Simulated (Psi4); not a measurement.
C₃H₇O (SMILES [CH2]C(C)O), doublet, geometry from GFN2-xTB. Base run: PBE0/STO-3G (Psi4).

Here is a job for Psi4.
```
memory 2 GB

molecule mol {
0 2
O    -0.058927    1.356331   -0.113228
C    -0.028635    0.025655    0.354399
H     0.820633    1.739215   -0.027336
H     0.140125    0.025155    1.453249
C    -1.320281   -0.614142    0.060291
C     1.147960   -0.758833   -0.272589
H     1.050980   -0.752151   -1.355337
H    -2.037394   -0.100867   -0.545019
H     2.097487   -0.301894    0.002915
H    -1.532648   -1.589913    0.446335
H     1.137967   -1.786270    0.078409
}

set {
  basis sto-3g
  reference uks
}

energy('pbe0')
print_variables()
```

Variants of this job, named by their change:

```
change                         ΔE vs base (eV)  <S^2>  SCF cycles  dipole (D)
-----------------------------  ---------------  -----  ----------  ----------
base                                      0.00  0.755           9        1.40
charge = -1; multiplicity = 1             5.57  0.000           8           -
charge = 1; multiplicity = 3              7.85  2.008          11           -
charge = 1; multiplicity = 1              6.86  0.000          11           -
charge = 0; multiplicity = 6                 …      …          11           …
charge = 0; multiplicity = 4                 …      …          11           …
charge = 2; multiplicity = 2             21.67  0.752          11           -
```

Q: What belongs in the gaps?

A: 
- charge = 0; multiplicity = 6, ΔE vs base (eV): 23.82
- charge = 0; multiplicity = 6, <S^2>: 8.754
- charge = 0; multiplicity = 6, dipole (D): 0.74
- charge = 0; multiplicity = 4, ΔE vs base (eV): 9.76
- charge = 0; multiplicity = 4, <S^2>: 3.754
- charge = 0; multiplicity = 4, dipole (D): 1.00

Open shells are given as the SCF converged; they aren't shown to be the lowest states, and a large step between rows can be another state.

All states are at the same geometry, so the differences are vertical. Another spin state of an ion may lie lower. Anions depend strongly on diffuse functions, and one that lies above the neutral species isn't bound at this level. A row whose <S^2> is well above S(S+1) is a mixture of spin states.
